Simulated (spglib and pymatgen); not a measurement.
Space group P3m1 (No. 156); a = b = 3.9821 Å, c = 6.8239 Å, α = β = 90.00°, γ = 120.00°

```json
[
 {"atom": "Na", "site": "1a", "symmetry": "3m.", "x": "0.0000", "y": "0.0000", "z": "0.0262"},
 {"atom": "Li", "site": "1b", "symmetry": "3m.", "x": "0.3333", "y": "0.6667", "z": "0.3567"},
 {"atom": "Zn", "site": "1c", "symmetry": "3m.", "x": "0.6667", "y": "0.3333", "z": "0.6116"},
 {"atom": "S", "site": "1b", "symmetry": "3m.", "x": "0.3333", "y": "0.6667", "z": "0.7338"},
 {"atom": "S", "site": "1c", "symmetry": "3m.", "x": "0.6667", "y": "0.3333", "z": "0.2717"}
]
```

Question: Describe the stacking of atomic layers parallel to (001) and the surface mesh of an ideal cut.

Answer: Surface mesh 3.982 Å × 3.982 Å, angle 120.0°, area 13.73 Å². The stacking repeats (up to a lateral shift) every 6.824 Å. Layers (atoms within 0.1 Å grouped), per mesh:

```
layer  height (Å)  atoms  gap to next (Å)
-----  ----------  -----  ---------------
1            0.00     Na             1.68
2            1.68      S             0.58
3            2.26     Li             1.74
4            4.00     Zn             0.83
5            4.83      S             1.99
```

Coordinates from mp-1220972 of the Materials Project (computed, not measured). Analysis: spglib and pymatgen, 0.01 Å.
